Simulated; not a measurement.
System: sum formula BNH, charge 0, multiplicity 2. SMILES: [B]=N
Structure (B3LYP-D3(BJ)/def2-TZVP minimum search):
```xyz
3

B      0.0000     0.0000    -0.8356
N      0.0000     0.0000     0.3981
H      0.0000     0.0000     1.3912
```
Charge 0, spin multiplicity 2.

PBE beside other levels, property by property. Correlated levels leave the core frozen unless marked. UHF or UKS for open shells. No spin-orbit coupling. No relativistic terms. CBS(X,Y): correlation extrapolated as X^-3; Hartree-Fock from the larger set. Atomisation energies are electronic, to ground-state atoms; the column to compare with has the core term from cc-pwCVTZ added, other frozen-core levels have none. Vertical energies are electronic, to the SCF solution reached for that spin. Anions need diffuse functions, of which def2-TZVPD holds fewer than the aug- sets. The coupled-cluster column is a level with limits of its own: CCSD(T)/CBS(aug-cc-pVTZ,aug-cc-pVQZ).

```tsv
property	PBE/def2-TZVPD	wB97M-V/def2-TZVPD	wB97X-V/def2-TZVPD	CCSD(T)/aug-cc-pVDZ	coupled cluster
atomisation energy (kcal/mol)	251.0	238.3	235.6	210.5	237.4
vertical electron affinity to the singlet (eV)	1.61	1.80	1.74	1.54	1.68
vertical ionisation energy to the triplet (eV)	11.69	11.52	11.52	11.54	11.73
```

As the rows show:
- atomisation energy: PBE lies 13.6 kcal/mol above coupled cluster.
- vertical electron affinity to the singlet: PBE lies 0.07 eV below coupled cluster.
- vertical ionisation energy to the triplet: PBE lies 0.04 eV below coupled cluster.
